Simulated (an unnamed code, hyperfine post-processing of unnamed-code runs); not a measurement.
# A contact shift by hand: 7Li in Li5VSi2O8

A spin-polarised calculation (DFT, PBEsol+U, plane-wave PAW, default files (PAW set soft_2), collinear spin, scalar-relativistic; the unnamed code) with all V moments parallel (S = 1 each) puts a spin density ρ↑ − ρ↓ of 0.00165 e/Å³, counted along the moments, at one Li nucleus (2 V through links of 107° (2)). Take g = 2, spin-only moments and Θ = 0 K (a pure Curie law); γ/2π of 7Li is 16.5483 MHz/T.

**Task.** Find the contact field, the hyperfine constant and the contact shift at 330 K and 250 K, supposing that the crystal is a paramagnet with these local moments at both.

1. A spin density ρ_s carries a moment density μB ρ_s, and the contact field is B_c = (2μ₀/3) μB ρ_s. For 1 e/Å³ that is 7.769 T, so B_c = 0.01282 T.

2. With H = A S·I summed over the ions, A = γB_c/(2πS) = 16.5483 × 0.01282 / 1 = 0.212 MHz.

3. In a field B0 the paramagnet reaches only a fraction of saturation, M/M_sat = g μB (S + 1) B0 / [3 k_B (T − Θ)]. At 330 K this is 2.7140e-03 per tesla, or 1.91 % at 7.05 T.

4. The shift is that fraction of B_c over B0, so B0 drops out: δ = 0.01282 × 2.7140e-03 × 10⁶ = 35 ppm at 330 K.

5. At 250 K it scales by (330 − Θ)/(250 − Θ) = 1.320, to 46 ppm.

6. The sign says that the spin at the nucleus is parallel to the V moments, as where half-filled orbitals delocalise onto the site. Over this level and the 2 others of the session's ladder with the same moment and an open gap (any hybrids aside), the field runs from 0.0113 to 0.0128 T. Orbital and pseudocontact parts are not included.

Measured cost of this study's runs, whether or not they are used above (unnamed code, Li5VSi2O8, 16 atoms), all on 4 threads of Arm Neoverse V2, shared host:

| run | level | k-mesh | cutoff | runs | wall time |
| --- | --- | --- | --- | --- | --- |
| relaxation of atoms and fields at the nuclei | PBEsol+U, spin-polarised | 4×4×3 | 420 eV | 1 | 60 s |
| SCF and fields at the nuclei | PBEsol+U, spin-polarised | 4×4×4 | 420 eV | 2 | 29 to 32 s each |
| SCF and fields at the nuclei | PBEsol, spin-polarised | 4×4×4 | 420 eV | 1 | 16 s |
| SCF and fields at the nuclei (altered settings) | PBEsol+U, spin-polarised | 4×4×4 | 550 eV | 1 | 43 s |
| SCF and fields at the nuclei (altered settings) | PBEsol+U, spin-polarised | 6×6×6 | 420 eV | 1 | 96 s |

[Hosts, paths, dates, database ids (printed as entryN), source tags and the programs' standing remarks are cut or masked in the printed files.]
